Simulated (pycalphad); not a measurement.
Source of the numbers: pycalphad with the COST 507 light-alloy database (1999); pressure 1 atm. The data set is of 1999 and partly superseded. Amounts are mole fractions of atoms.

Q: Give the equilibrium state of Y-69.82Cu (wt.%) at 900 K.

A: 
```
T = 900.00 K, P = 101325 Pa, N = 1 mol of atoms
G = -60032 J/mol, H = -2812 J/mol, S = 63.58 J/(mol K)  (SER reference)
chemical potentials (J/mol): Y -87564, Cu -51527
phase             fraction       x(Y)      x(Cu)
CU7Y2               0.8760     0.2222     0.7778
CU2Y_R              0.1240     0.3333     0.6667
```

Q: Give the equilibrium state of Y-69.82Cu (wt.%) at 1200 K.

A: 
```
T = 1200.00 K, P = 101325 Pa, N = 1 mol of atoms
G = -80578 J/mol, H = 13711 J/mol, S = 78.57 J/(mol K)  (SER reference)
chemical potentials (J/mol): Y -118595, Cu -68834
phase             fraction       x(Y)      x(Cu)
LIQUID              0.5940     0.2606     0.7394
CU4Y                0.4060     0.2000     0.8000
```

Database names, with the compositions (at.%) that they take in these runs: CU4Y: Cu 80 Y 20; CU7Y2: Cu 78 Y 22; CU2Y_R: Cu 67 Y 33.
